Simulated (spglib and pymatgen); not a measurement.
Space group P4/nmm, origin choice 1 (No. 129); a = b = 2.8881 Å, c = 9.0142 Å, α = β = γ = 90.00°

| atom | site | symmetry | x | y | z |
|---|---|---|---|---|---|
| Ti | 2c | 4mm | 0.0000 | 0.5000 | 0.3913 |
| Cd | 2c | 4mm | 0.5000 | 0.0000 | 0.1333 |

Task: List all atoms of the conventional cell.

Result: 4 atoms, in fractional coordinates:

```tsv
atom	x	y	z
Ti	0.0000	0.5000	0.3913
Ti	0.5000	0.0000	0.6087
Cd	0.0000	0.5000	0.8667
Cd	0.5000	0.0000	0.1333
```

The structure is the DFT-relaxed one (GGA, GGA+U or r2SCAN) of Materials Project entry mp-30500. (spglib and pymatgen; tolerance 0.01 Å.)
